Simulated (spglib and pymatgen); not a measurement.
TaZn2 in P6₃/mmc

Space group P6₃/mmc (No. 194); a = 5.000 Å, b = 5.000 Å, c = 16.189 Å, α = 90.00°, β = 90.00°, γ = 120.00°

| atom | site | symmetry | x | y | z |
|---|---|---|---|---|---|
| Ta | 4e | 3m. | 0.0000 | 0.0000 | 0.0913 |
| Ta | 4f | 3m. | 0.6667 | 0.3333 | 0.1564 |
| Zn | 6h | mm2 | 0.1608 | 0.3216 | 0.2500 |
| Zn | 6g | .2/m. | 0.5000 | 0.5000 | 0.5000 |
| Zn | 4f | 3m. | 0.3333 | 0.6667 | 0.1267 |

**Question.** Do the factor-group analysis of the Γ-point phonons.

**Answer.** Point group 6/mmm, 24 atoms in the primitive cell, 72 modes. Γ = 4A1g + A2g + 4B1g + 4E1g + 5E2g + A1u + 6A2u + 2B1u + 6B2u + 8E1u + 7E2u. Acoustic: A2u + E1u. IR active: 5A2u + 7E1u. Raman active: 4A1g + 4E1g + 5E2g. Silent: A2g + 4B1g + A1u + 2B1u + 6B2u + 7E2u. (Labels as in phonopy's character tables, standard setting.)

The structure is the DFT-relaxed one (GGA, GGA+U or r2SCAN) of Materials Project entry mp-862679. Worked out with spglib and pymatgen to 0.01 Å.
